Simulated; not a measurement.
Reaction: C2H2BrF (SMILES C(=C/F)/Br) → C2H2BrF (1-bromo-1-fluoroethene, SMILES C=C(F)Br)
Each species at its own B3LYP-D3(BJ)/def2-TZVP minimum.

Total energies in hartree. Open shells are spin-unrestricted; no spin-orbit coupling. Correlated methods leave the cores frozen (noble-gas shells, and filled d and f shells in the p block). No relativity. Spin-orbit terms, left out, reach several kcal/mol for Br and I, and more for heavier atoms.

```tsv
species	HF/cc-pVTZ	CCSD(T)/cc-pVTZ	HF/cc-pVQZ	CCSD(T)/cc-pVQZ	CCSD(T)/cc-pVDZ	CCSDT(Q)/cc-pVDZ
1: C2H2BrF ((Z)-1-bromo-2-fluoroethene, SMILES F/C=C\Br)	-2748.82820	-2749.61333	-2748.84454	-2749.68933	-2749.30285	-2749.30511
2: C2H2BrF (1-bromo-1-fluoroethene, SMILES C=C(F)Br)	-2748.82709	-2749.61421	-2748.84337	-2749.69021	-2749.30335	-2749.30558
```

Q: Work out the isomerisation energy (electronic) in kcal/mol: take Hartree-Fock from cc-pVQZ, extrapolate the CCSD(T) correlation energy as X^-3 (X = 3, 4), and add CCSDT(Q) - CCSD(T) in cc-pVDZ. 1 hartree = 627.51 kcal/mol.

A: 
Species 1: correlation (64·(-0.84479) - 27·(-0.78513))/37 = -0.88833; step -0.00226; E1 = -2748.84454 + (-0.88833) + (-0.00226) = -2749.73513
Species 2: correlation (64·(-0.84684) - 27·(-0.78712))/37 = -0.89042; step -0.00223; E2 = -2748.84337 + (-0.89042) + (-0.00223) = -2749.73602
-1·E1 +1·E2 = -0.00089 hartree = -0.6 kcal/mol.
